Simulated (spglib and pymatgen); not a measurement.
**BiPO4: one structure**

```yaml
crystal:
  lattice:
    - [6.46710, 0.00000, 0.00000]
    - [0.00000, 6.93890, 0.00000]
    - [-4.84617, 0.00000, 6.55073]
  atoms:
    - { symbol: Bi, position: [0.19674, 0.35580, 0.78462] }
    - { symbol: Bi, position: [0.80326, 0.64420, 0.21538] }
    - { symbol: Bi, position: [0.80326, 0.85580, 0.71538] }
    - { symbol: Bi, position: [0.19674, 0.14420, 0.28462] }
    - { symbol: P, position: [0.68527, 0.33818, 0.79849] }
    - { symbol: P, position: [0.31473, 0.66182, 0.20151] }
    - { symbol: P, position: [0.31473, 0.83818, 0.70151] }
    - { symbol: P, position: [0.68527, 0.16182, 0.29849] }
    - { symbol: O, position: [0.81835, 0.49431, 0.76040] }
    - { symbol: O, position: [0.18165, 0.50569, 0.23960] }
    - { symbol: O, position: [0.18165, 0.99431, 0.73960] }
    - { symbol: O, position: [0.81835, 0.00569, 0.26040] }
    - { symbol: O, position: [0.86003, 0.15856, 0.87755] }
    - { symbol: O, position: [0.13997, 0.84144, 0.12245] }
    - { symbol: O, position: [0.13997, 0.65856, 0.62245] }
    - { symbol: O, position: [0.86003, 0.34144, 0.37755] }
    - { symbol: O, position: [0.64594, 0.39864, 0.96263] }
    - { symbol: O, position: [0.35406, 0.60136, 0.03737] }
    - { symbol: O, position: [0.35406, 0.89864, 0.53737] }
    - { symbol: O, position: [0.64594, 0.10136, 0.46263] }
    - { symbol: O, position: [0.40725, 0.29559, 0.61527] }
    - { symbol: O, position: [0.59275, 0.70441, 0.38473] }
    - { symbol: O, position: [0.59275, 0.79559, 0.88473] }
    - { symbol: O, position: [0.40725, 0.20441, 0.11527] }
```

Task: Convert this structure to an XYZ file.

Result: 
```xyz
24
Lattice="6.4671 0.0000 0.0000 0.0000 6.9389 0.0000 -4.8462 0.0000 6.5507" Properties=species:S:1:pos:R:3 pbc="T T T"
Bi    -2.5301     2.4689     5.1398
Bi     4.1510     4.4700     1.4109
Bi     1.7279     5.9383     4.6863
Bi    -0.1070     1.0006     1.8645
P      0.5621     2.3466     5.2307
P      1.0588     4.5923     1.3200
P     -1.3642     5.8160     4.5954
P      2.9852     1.1229     1.9553
O      1.6073     3.4300     4.9812
O      0.0136     3.5089     1.5696
O     -2.4095     6.8994     4.8449
O      4.0304     0.0395     1.7058
O      1.3091     1.1002     5.7486
O      0.3118     5.8387     0.8021
O     -2.1113     4.5697     4.0775
O      3.7322     2.3692     2.4732
O     -0.4877     2.7661     6.3059
O      2.1086     4.1728     0.2448
O     -0.3144     6.2356     3.5202
O      1.9354     0.7033     3.0306
O     -0.3480     2.0511     4.0305
O      1.9689     4.8878     2.5203
O     -0.4542     5.5205     5.7956
O      2.0751     1.4184     0.7551
```

The structure is the DFT-relaxed one (GGA, GGA+U or r2SCAN) of Materials Project entry mp-1190564. (spglib and pymatgen; tolerance 0.01 Å.)
